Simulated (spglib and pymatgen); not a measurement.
## MnSe: one structure

Space group Fm-3m (No. 225); a = 5.469 Å, b = 5.469 Å, c = 5.469 Å, α = 90.00°, β = 90.00°, γ = 90.00°

| atom | site | symmetry | x | y | z |
|---|---|---|---|---|---|
| Mn | 4a | m-3m | 0.0000 | 0.0000 | 0.0000 |
| Se | 4b | m-3m | 0.5000 | 0.5000 | 0.5000 |

List the spots of the zero-order Laue zone for the beam along [210].

one of each Friedel pair, out to 0.90 1/Å (kinematic intensities, thin crystal, no double diffraction; above 0.5 % of the strongest):

```json
[
 {"hkl": "002", "g (1/Å)": "0.366", "d (Å)": "2.734", "I (%)": "100"},
 {"hkl": "004", "g (1/Å)": "0.731", "d (Å)": "1.367", "I (%)": "26"},
 {"hkl": "2 -4 0", "g (1/Å)": "0.818", "d (Å)": "1.223", "I (%)": "20"},
 {"hkl": "2 -4 2", "g (1/Å)": "0.896", "d (Å)": "1.116", "I (%)": "16"},
 {"hkl": "2 -4 -2", "g (1/Å)": "0.896", "d (Å)": "1.116", "I (%)": "16"}
]
```

Coordinates from mp-972 of the Materials Project (computed, not measured). By spglib and pymatgen, symprec 0.01 Å.
